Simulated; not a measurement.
We look at the energy of the reaction as written. Reaction: cell B + cell C → cell A. A negative value means that the right-hand side lies lower.

Cell A: a slab of composition Sb6C6, 12 atoms, hexagonal cell of 4.26 Å (15.7 Å²), symmetry P3 within 0.02 Å, 12.7 Å thick under 15 Å of vacuum, in-plane vectors held at the given values, so it may be strained; planes from bottom to top: Sb × 6 | C6, in four parts with no bond between them, 3.6 Å apart at the widest; a model cell; spin state with PBE: run without spin, k-point mesh 8×8×1.
```yaml
crystal:
  lattice:
    - [4.26084, 0.00000, 0.00000]
    - [2.13042, 3.69000, 0.00000]
    - [0.00000, 0.00000, 28.04441]
  atoms:
    - { symbol: Sb, position: [0.00000, 0.00000, 0.40807] }
    - { symbol: Sb, position: [0.66667, 0.66667, 0.32806] }
    - { symbol: Sb, position: [0.33333, 0.33333, 0.46307] }
    - { symbol: Sb, position: [0.33333, 0.33333, 0.27255] }
    - { symbol: Sb, position: [0.00000, 0.00000, 0.59852] }
    - { symbol: Sb, position: [0.66667, 0.66667, 0.54300] }
    - { symbol: C, position: [0.00000, 0.00000, 0.72548] }
    - { symbol: C, position: [0.33333, 0.33333, 0.72529] }
    - { symbol: C, position: [0.66667, 0.66667, 0.72527] }
    - { symbol: C, position: [0.33338, 0.00000, 0.72535] }
    - { symbol: C, position: [0.66662, 0.33338, 0.72535] }
    - { symbol: C, position: [0.00000, 0.66662, 0.72535] }
```

Cell B: a sheet of composition C6, 6 atoms, hexagonal cell of 4.27 Å (15.8 Å²), symmetry P6/mmm within 0.02 Å, 0.0 Å thick under 16 Å of vacuum, in-plane vectors relaxed; planes from bottom to top: C6, all atoms in one plane; a model cell; spin state with PBE: run without spin, k-point mesh 12×12×1.
```
C
1.0
    4.27063     0.00000     0.00000
    2.13532     3.69848     0.00000
    0.00000     0.00000    16.00000
C
6
Direct
  0.00000   0.00000   0.50000
  0.33333   0.33333   0.50000
  0.66667   0.66667   0.50000
  0.33333   0.00000   0.50000
  0.66667   0.33333   0.50000
  0.00000   0.66667   0.50000
```

Cell C: a slab of composition Sb6, 6 atoms, hexagonal cell of 4.26 Å (15.7 Å²), symmetry P-3m1 within 0.02 Å, 9.1 Å thick under 16 Å of vacuum, in-plane vectors held at the given values, so it may be strained; planes from bottom to top: Sb × 6; a model cell; spin state with PBE: run without spin, k-point mesh 8×8×1.
```xyz
6
Lattice="4.2608 0.0000 0.0000 2.1304 3.6900 0.0000 0.0000 0.0000 25.0244" Properties=species:S:1:pos:R:3 pbc="T T T"
Sb     0.0000     0.0000    11.7414
Sb     4.2608     2.4600     9.4950
Sb     2.1304     1.2300    13.2830
Sb     2.1304     1.2300     7.9374
Sb     0.0000     0.0000    17.0870
Sb     4.2608     2.4600    15.5294
```

Plane-wave PAW calculations with the program, its default PAW set, cutoff 420 eV, 500 eV for r2SCAN. The structures are at rest with PBE+D3(BJ), within the held lattices; other levels are single points on them. Neutral cells; Fermi-Dirac smearing of at most 0.05 eV in the solids, energies taken to zero width. The lattices are those relaxed with PBE+D3(BJ) or held as stated, so at other levels the solids can be strained, which adds to the spread. A dispersion term (D3(BJ), or D4 for r2SCAN) was computed beside these levels and is taken off wherever the name lacks it. Static lattices, no vibrational contributions. The structures are the rest points that the relaxations reached, not proven lowest. The runs are scalar-relativistic, without spin-orbit coupling. No correction for cell size. Cell A has symmetry P3 within 0.02 Å and got no random move, so less symmetric positions, which may lie lower, weren't tried. Cell B has symmetry P6/mmm within 0.02 Å and got no random move, so less symmetric positions, which may lie lower, weren't tried. Cell C has symmetry P-3m1 within 0.02 Å and got no random move, so less symmetric positions, which may lie lower, weren't tried.

**Question.** Give the value at the level PBE+D3(BJ).

**Answer.** -0.24 eV, for cell B + cell C → cell A.

**Question.** How does the value move with the functional?

**Answer.** 
```tsv
Method	value (eV)	less PBE+D3(BJ)
PBE	0.06	0.30
r2SCAN	-0.04	0.20
r2SCAN+D4	-0.20	0.04
```

The levels shown span 0.30 eV, from PBE+D3(BJ) (-0.24) to PBE (0.06). They disagree on the sign.
